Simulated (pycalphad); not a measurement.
CALPHAD calculation (pycalphad, COST 507 light-alloy database (1999)), 1 atm. The database dates from 1999; later assessments differ in places, in temperatures and in the compounds included. Amounts are mole fractions of atoms. Kinetics are ignored, which matters at the lower temperatures.

**Question.** Give the equilibrium state of Ti-69Mn (at.%) at 670 K.

**Answer.** LAVES_C14, fraction 0.937, with 67.6 Mn at.%; CBCC_A12, fraction 0.063, with 90.0 Mn at.%.

**Question.** Give the equilibrium state of Ti-69Mn (at.%) at 1550 K.

**Answer.** LAVES_C14, fraction 0.982, with 68.8 Mn at.%; LIQUID, fraction 0.018, with 78.9 Mn at.%.

Database names, with the compositions (at.%) that they take in these runs: LAVES_C14: Mn 66-69 Ti 31-34. CBCC_A12 is α-Mn.
